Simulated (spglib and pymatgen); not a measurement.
Simulated powder pattern, Cu Kα, λ = 1.54184 Å (kinematic, ideal powder, no thermal factors, no anomalous dispersion; the 14 strongest lines at most, above 1 %, up to 2θ = 90°):

```
2θ (°)  I/Imax (%)
------  ----------
30.06           18
31.93           70
32.14           30
32.52           24
33.40          100
34.54           69
34.77           60
38.40           14
45.55           14
48.17           15
58.40           14
58.68           16
61.17           18
68.43           15
```

To which candidate does the pattern belong?
A) Gd3ReO7, Cmcm (No. 63), a = 10.7502 Å, b = 7.4885 Å, c = 7.5018 Å, α = β = γ = 90.00°
B) Gd2ReC2, Pnma (No. 62), a = 6.5997 Å, b = 5.1929 Å, c = 9.9902 Å, α = β = γ = 90.00°
C) GdMoC2, Pnma (No. 62), a = 5.7275 Å, b = 3.4434 Å, c = 10.8195 Å, α = β = γ = 90.00°
D) Gd2Fe17C3, R-3m, hexagonal axes (No. 166), a = b = 8.6670 Å, c = 12.4670 Å, α = β = 90.00°, γ = 120.00°

B, Gd2ReC2, Pnma (No. 62), a = 6.5997 Å, b = 5.1929 Å, c = 9.9902 Å, α = β = γ = 90.00°

Other candidates: Gd2Fe17C3, DFT-relaxed, Materials Project mp-1191346; GdMoC2, DFT-relaxed, Materials Project mp-1106263; Gd3ReO7, DFT-relaxed, Materials Project mp-31101.

The structure is the DFT-relaxed one (GGA, GGA+U or r2SCAN) of Materials Project entry mp-864979. By spglib and pymatgen, symprec 0.01 Å.
